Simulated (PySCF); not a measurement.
**A small calculation by hand: entropy of an ideal gas**

BHN, SMILES [B]=N (connectivity only; charge and spin as stated), charge +1, multiplicity 1.

The structure is a stationary point at ωB97X-D3(BJ)/def2-TZVPD. The multiplicity is an assumed one; other spin states were not compared. The isomer is the one that the SMILES or the coordinates give; other isomers of the formula were not compared.

ωB97X-D3(BJ)/def2-TZVPD in PySCF 2.14.0 gives the harmonic wavenumbers 615, 615, 2115, 3689 cm⁻¹ and the rotational temperature 2.1962 K. The molar mass is 25.82 g/mol, the symmetry number 1, the spin multiplicity 1.

Work out the entropy at 298.15 K and 1 atm in the rigid-rotor, harmonic-oscillator model.


Translation (Sackur–Tetrode at 1 atm): S = R[1.5 ln M + 2.5 ln T − 1.16487] = 149.3 J/(mol K).
Rotation: q = T/(σ θ) = 136, S = R[ln q + 1] = 49.1 J/(mol K).
Vibration: with u = 1.4388 ν/T, each mode gives R[u/(e^u − 1) − ln(1 − e^−u)]:
| ν (cm⁻¹) | modes | u | S (J/(mol K)) |
|---|---|---|---|
| 615 | 2 | 2.97 | 3.55 |
The stiffer modes add less than 0.005 each. Sum 3.6 J/(mol K).
Spin: R ln 1 = 0.0 J/(mol K).
Total 202.0 J/(mol K); the program's own thermochemistry gives 202.0. Translation makes up 74 % and vibration 2 %. Anharmonicity, hindered rotation and orbital degeneracy are left out.
